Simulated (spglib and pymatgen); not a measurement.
```yaml
crystal:
  lattice:
    - [6.03325, 0.00000, 0.00000]
    - [0.00000, 3.38405, 0.00000]
    - [0.00000, 0.00000, 6.37543]
  atoms:
    - { symbol: Mo, position: [0.51434, 0.25000, 0.68265] }
    - { symbol: Mo, position: [0.48566, 0.75000, 0.31735] }
    - { symbol: Mo, position: [0.98566, 0.75000, 0.18265] }
    - { symbol: Mo, position: [0.01434, 0.25000, 0.81735] }
    - { symbol: As, position: [0.68866, 0.25000, 0.06987] }
    - { symbol: As, position: [0.31134, 0.75000, 0.93013] }
    - { symbol: As, position: [0.81134, 0.75000, 0.56987] }
    - { symbol: As, position: [0.18866, 0.25000, 0.43013] }
```

### Question
Give it as an XYZ file.

### Answer

```xyz
8
Lattice="6.0332 0.0000 0.0000 0.0000 3.3840 0.0000 0.0000 0.0000 6.3754" Properties=species:S:1:pos:R:3 pbc="T T T"
Mo     3.1031     0.8460     4.3522
Mo     2.9301     2.5380     2.0232
Mo     5.9467     2.5380     1.1645
Mo     0.0865     0.8460     5.2110
As     4.1549     0.8460     0.4455
As     1.8784     2.5380     5.9300
As     4.8950     2.5380     3.6332
As     1.1382     0.8460     2.7423
```

Structure: Materials Project mp-9998, relaxed with DFT. Worked out with spglib and pymatgen to 0.01 Å.
